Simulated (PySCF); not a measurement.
Gas-phase reaction: 2 AlCl3.NH3 + 4 AlCl2 = 2 AlCl3 + N2H2 + 4 AlHCl2

Method: PySCF energies plus ideal-gas RRHO corrections (1 bar). † marks an energy on the PBE0/def2-TZVP geometry and frequencies; other levels use their own. MP2 freezes the core. 6-31G* has spherical d functions here. Open shells (unrestricted): AlCl2 (multiplicity 2); the rest are closed-shell singlets. Adducts (AlCl3.NH3) have no counterpoise correction, and HF, PBE, BLYP, B3LYP and PBE0 lack dispersion. AlHCl2: computed as isolated molecules; such fragments, hydroxides, amides, oligomers or adducts are transient or little studied in the gas. MP2 isn't extrapolated to the basis-set limit; its ΔH°(298 K) is 66.2 kJ in def2-SVP and 92.2 kJ in def2-TZVPP. The harmonic model lacks anharmonicity and excited electronic states, which grow with temperature; levels with a mode under 35 cm⁻¹ are left out. Soft modes under 120 cm⁻¹ make the harmonic entropy rough for AlCl3.NH3.

ΔH° and ΔS° at 298 K: HF/6-31G* 167 kJ, 99 J/K; HF/def2-TZVP† 153 kJ, 96 J/K; MP2/def2-TZVPP† 92 kJ, 96 J/K; PBE/def2-SVP 96 kJ, 99 J/K; PBE0/def2-TZVP 109 kJ, 96 J/K.

With the heat capacities included, give log10 K (1 bar) at 800, 1200, 1400, 1600, 1800 K from HF/6-31G*, HF/def2-TZVP†, MP2/def2-TZVPP†, PBE/def2-SVP, PBE0/def2-TZVP.


| T (K) | HF/6-31G* | HF/def2-TZVP† | MP2/def2-TZVPP† | PBE/def2-SVP | PBE0/def2-TZVP |
|---|---|---|---|---|---|
| 800 | -5.8 | -5.0 | -1.1 | -1.2 | -2.1 |
| 1200 | -2.2 | -1.7 | 0.9 | 0.8 | 0.2 |
| 1400 | -1.1 | -0.8 | 1.5 | 1.4 | 0.9 |
| 1600 | -0.4 | -0.1 | 1.9 | 1.8 | 1.4 |
| 1800 | 0.2 | 0.5 | 2.2 | 2.2 | 1.8 |
